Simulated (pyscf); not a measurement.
H₂C=CH₂ → :HC–CH₃ [singlet] (hydrogen shift; singlet surface; C–H broken, C–H formed). PySCF, gas phase, ωB97X-D3(BJ)/def2-SVP geometries. Correlated levels are frozen-core, on RHF or UHF. ΔMP2 is the change of the MP2 total energy from the triple- to the quadruple-zeta basis. Energies in kcal/mol from the reactant's lowest minimum found.

| level | barrier | reaction energy |
|---|---|---|
| PBE/def2-TZVP | 76.3 | +77.6 |
| PBE0-D3(BJ)/def2-TZVP | 76.8 | +76.9 |
| M06-2X/def2-TZVP | 77.1 | +76.5 |
| ωB97M-D3(BJ)/def2-TZVP | 75.7 | +74.6 |
| MP2/def2-QZVPP | 79.8 | +80.9 |
| CCSD/def2-TZVPP | 78.2 | +75.3 |
| CCSD(T)/def2-TZVPP + ΔMP2(QZVPP) | 78.2 | +76.6 |

At PBE, MP2 this geometry lies under the product side: in single points on another level's saddle the reverse barrier vanishes, and the forward threshold there is about the reaction energy. This is the saddle that the search found; another between the same sides may lie lower. A restricted singlet here is unstable towards spin polarisation, as is usual where a triplet lies low; its energy is less safe. The CCSD(T) − MP2 part came from the unnamed code, without density fitting, on the same reference.
